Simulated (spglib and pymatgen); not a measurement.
Simulated powder pattern, Fe Kα, λ = 1.93735 Å (kinematic, ideal powder, no thermal factors, no anomalous dispersion; the 14 strongest lines at most, above 1 %, up to 2θ = 90°):

```csv
2θ (°),I/Imax (%)
17.96,62
24.22,42
24.49,28
35.27,31
35.84,48
36.90,82
36.92,100
37.63,54
46.15,86
49.21,28
50.07,24
55.84,28
74.58,23
75.96,25
```

Q: Which structure gives this pattern?
(A) PdSeO3, C2/m (No. 12), a = 6.9504 Å, b = 7.0327 Å, c = 7.0468 Å, α = γ = 90.00°, β = 118.27°
(B) Na2PdSe2, Cmc2₁ (No. 36), a = 3.7092 Å, b = 10.6853 Å, c = 11.2977 Å, α = β = γ = 90.00°
(C) PdSe2O5, C2/c (No. 15), a = 12.2748 Å, b = 5.6874 Å, c = 7.1467 Å, α = γ = 90.00°, β = 106.89°
(D) Pd(Se3Br)2, P-1 (No. 2), a = 4.5952 Å, b = 7.6662 Å, c = 8.0845 Å, α = 66.06°, β = 86.15°, γ = 80.40°

A: A, PdSeO3, C2/m (No. 12), a = 6.9504 Å, b = 7.0327 Å, c = 7.0468 Å, α = γ = 90.00°, β = 118.27°

Other candidates: PdSe2O5, DFT-relaxed, Materials Project mp-4649; Pd(Se3Br)2, DFT-relaxed, Materials Project mp-568146; Na2PdSe2, DFT-relaxed, Materials Project mp-1078751.

Coordinates from mp-546684 of the Materials Project (computed, not measured). (spglib and pymatgen; tolerance 0.01 Å.)
